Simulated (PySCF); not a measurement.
Isomers of C2H3NO. Isolated molecules, 0 K electronic values unless said otherwise. One relaxed conformer stands for each flexible species; it need not be the lowest. Strings in code marks are SMILES.

The S1–T1 gap (TDA) from two functionals at the same geometries (B3LYP-D3(BJ)/def2-TZVP), both in PySCF: PBE-D3(BJ)/def2-TZVP and B3LYP-D3(BJ)/def2-TZVP. B3LYP has the VWN-RPA correlation part, as in Gaussian. Excitations are Tamm–Dancoff values on a coarser integration grid. The basis has no diffuse functions, so Rydberg states are missing or too high.

```json
[
 {"species": "`[H]/N=C1\\CO1`", "B3LYP-D3(BJ)/def2-TZVP (eV)": "0.89"},
 {"species": "`OC=C=N`", "B3LYP-D3(BJ)/def2-TZVP (eV)": "0.51"},
 {"species": "`NC#CO`", "B3LYP-D3(BJ)/def2-TZVP (eV)": "0.28"},
 {"species": "`NC=C=O`", "B3LYP-D3(BJ)/def2-TZVP (eV)": "0.39"}
]
```

Problem. What does PBE-D3(BJ)/def2-TZVP give for each?

Solution. 
- `[H]/N=C1\CO1`: 0.75
- `OC=C=N`: 0.53
- `NC#CO`: 0.27
- `NC=C=O`: 0.41
Over these rows, drawn at random from the members with no instability flagged (it was tested for open shells, ions and some series alone), PBE minus B3LYP-D3(BJ): mean -0.03 eV, from -0.15 eV to +0.03 eV.
